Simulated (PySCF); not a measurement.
Gas-phase reaction: 2 SnHF3 + SnH4 → 6 F + 3 SnH2

Energies from PySCF, thermal terms from the rigid-rotor harmonic-oscillator model, ideal gas at 1 bar. † marks an energy on the PBE0/def2-TZVP geometry and frequencies; other levels use their own. MP2 and CCSD(T) freeze the core. Open shells (unrestricted): F (multiplicity 2, electronic degeneracy 6); the rest are closed-shell singlets. Spin-orbit splitting is ignored; it lowers the true energy and changes the entropy of F. B3LYP is the form with VWN-RPA correlation. Sn: scalar-relativistic def2 core potential, no spin-orbit coupling. SnHF3, SnH2: computed as isolated molecules; such fragments, hydroxides, amides, oligomers or adducts are transient or little studied in the gas. MP2 isn't extrapolated to the basis-set limit; its ΔH°(298 K) is 2588.5 kJ in def2-SVP and 2716.7 kJ in def2-TZVPP. CCSD(T) isn't extrapolated to the basis-set limit; its ΔH°(298 K) is 2369.7 kJ in def2-SVP and 2535.9 kJ in def2-TZVPP. The harmonic model lacks anharmonicity and excited electronic states, which grow with temperature; levels with a mode under 35 cm⁻¹ are left out.

ΔH° and ΔS° at 298 K: B3LYP/def2-TZVP† 2504 kJ, 798 J/K; BLYP/def2-TZVP† 2554 kJ, 798 J/K; CCSD(T)/def2-TZVPP† 2536 kJ, 798 J/K; MP2/def2-TZVPP† 2717 kJ, 798 J/K; PBE/def2-SVP 2613 kJ, 793 J/K.

Question: With the heat capacities included, give log10 K (1 bar) at 500, 800, 1400, 1600, 2000 K from B3LYP/def2-TZVP†, BLYP/def2-TZVP†, CCSD(T)/def2-TZVPP†, MP2/def2-TZVPP†, PBE/def2-SVP.

Answer: 
```tsv
T (K)	B3LYP/def2-TZVP†	BLYP/def2-TZVP†	CCSD(T)/def2-TZVPP†	MP2/def2-TZVPP†	PBE/def2-SVP
500	-219.8	-225.1	-223.1	-242.0	-231.5
800	-121.6	-124.9	-123.7	-135.5	-129.1
1400	-51.6	-53.5	-52.8	-59.6	-56.1
1600	-40.0	-41.7	-41.1	-47.0	-43.9
2000	-23.8	-25.1	-24.6	-29.3	-27.0
```
